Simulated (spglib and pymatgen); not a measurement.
Nd2CdRh2: a form to analyse

Here is the system:

```
Nd2CdRh2
1.0
    7.58419     0.00000     0.00000
    0.00000     7.58419     0.00000
    0.00000     0.00000     3.90491
Nd Cd Rh
4 2 4
Direct
  0.66890   0.16890   0.50000
  0.33110   0.83110   0.50000
  0.83110   0.66890   0.50000
  0.16890   0.33110   0.50000
  0.00000   0.00000   0.00000
  0.50000   0.50000   0.00000
  0.13337   0.63337   0.00000
  0.86663   0.36663   0.00000
  0.36663   0.13337   0.00000
  0.63337   0.86663   0.00000
```

Question: What is the symmetry of this crystal? Give space group, standard cell and sites.

Answer: Tetragonal, point group 4/mmm, Pearson symbol tP10; the primitive cell holds 10 atoms. Sites, in one of the equivalent choices of origin:

Space group P4/mbm (No. 127); a = b = 7.5842 Å, c = 3.9049 Å, α = β = γ = 90.00°

```tsv
atom	site	symmetry	x	y	z
Nd	4h	m.2m	0.1689	0.3311	0.5000
Cd	2a	4/m..	0.0000	0.0000	0.0000
Rh	4g	m.2m	0.3666	0.1334	0.0000
```

The structure is the DFT-relaxed one (GGA, GGA+U or r2SCAN) of Materials Project entry mp-1205619. By spglib and pymatgen, symprec 0.01 Å.
